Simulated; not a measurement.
**HfN structure problem**

Consider the following.

```yaml
crystal:
  lattice:
    - [3.09964, 0.00000, 0.00000]
    - [-1.54982, 2.68436, 0.00000]
    - [0.00000, 0.00000, 2.91193]
  atoms:
    - { symbol: Hf, position: [0.00000, 0.00000, 0.00000] }
    - { symbol: N, position: [0.66667, 0.33333, 0.50000] }
```

What is the symmetry of this crystal? Give space group, standard cell and sites.

Hexagonal, point group -6m2, Pearson symbol hP2; the primitive cell holds 2 atoms. Sites, in one of the equivalent choices of origin:

Space group P-6m2 (No. 187); a = b = 3.0996 Å, c = 2.9119 Å, α = β = 90.00°, γ = 120.00°

```
atom  site  symmetry       x       y       z
----  ----  --------  ------  ------  ------
Hf      1a      -6m2  0.0000  0.0000  0.0000
N       1f      -6m2  0.6667  0.3333  0.5000
```

The structure was relaxed: PBE, not spin-polarised, no dispersion term. These elements were put into this structure type; it need not be a real phase. Analysis: spglib and pymatgen, 0.01 Å.
